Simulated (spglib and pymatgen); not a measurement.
**CeZn3Pd2 structure problem**

A powder of CeZn3Pd2 is hexagonal.

Simulated powder pattern, Cu Kα1, λ = 1.54056 Å (kinematic, ideal powder, no thermal factors, no anomalous dispersion; the 18 strongest lines at most, above 1 %, up to 2θ = 90°):

```json
[
 {"2θ (°)": "19.29", "I/Imax (%)": "3.8"},
 {"2θ (°)": "20.55", "I/Imax (%)": "10"},
 {"2θ (°)": "28.33", "I/Imax (%)": "13"},
 {"2θ (°)": "33.74", "I/Imax (%)": "35"},
 {"2θ (°)": "39.15", "I/Imax (%)": "17"},
 {"2θ (°)": "39.83", "I/Imax (%)": "100"},
 {"2θ (°)": "41.79", "I/Imax (%)": "26"},
 {"2θ (°)": "44.62", "I/Imax (%)": "14"},
 {"2θ (°)": "54.75", "I/Imax (%)": "17"},
 {"2θ (°)": "57.08", "I/Imax (%)": "3.8"},
 {"2θ (°)": "58.60", "I/Imax (%)": "10"},
 {"2θ (°)": "60.35", "I/Imax (%)": "6.2"},
 {"2θ (°)": "64.46", "I/Imax (%)": "23"},
 {"2θ (°)": "70.95", "I/Imax (%)": "15"},
 {"2θ (°)": "74.99", "I/Imax (%)": "15"},
 {"2θ (°)": "76.09", "I/Imax (%)": "6.3"},
 {"2θ (°)": "78.29", "I/Imax (%)": "2.2"},
 {"2θ (°)": "85.88", "I/Imax (%)": "18"}
]
```

Question: What lattice and cell parameters give these lines?

Answer: Centring P, a = 5.3090 Å, b = 5.3090 Å, c = 4.3190 Å, α = 90.00°, β = 90.00°, γ = 120.00°. Lines: 19.29° (1 0 -1 0), 20.55° (0001), 28.33° (1 0 -1 1), 33.74° (1 1 -2 0), 39.15° (2 0 -2 0), 39.83° (1 1 -2 1), 41.79° (0002), 44.62° (2 0 -2 1), 54.75° (1 1 -2 2), 57.08° (2 1 -3 1), 58.60° (2 0 -2 2), 60.35° (3 0 -3 0), 64.46° (3 0 -3 1), 70.95° (2 2 -4 0), 74.99° (1 1 -2 3), 76.09° (3 0 -3 2), 78.29° (2 0 -2 3), 85.88° (2 2 -4 2). The structure behind the pattern has space group P6/mmm (No. 191); the lines alone need not fix it.

The structure is the DFT-relaxed one (GGA, GGA+U or r2SCAN) of Materials Project entry mp-13118. By spglib and pymatgen, symprec 0.01 Å.
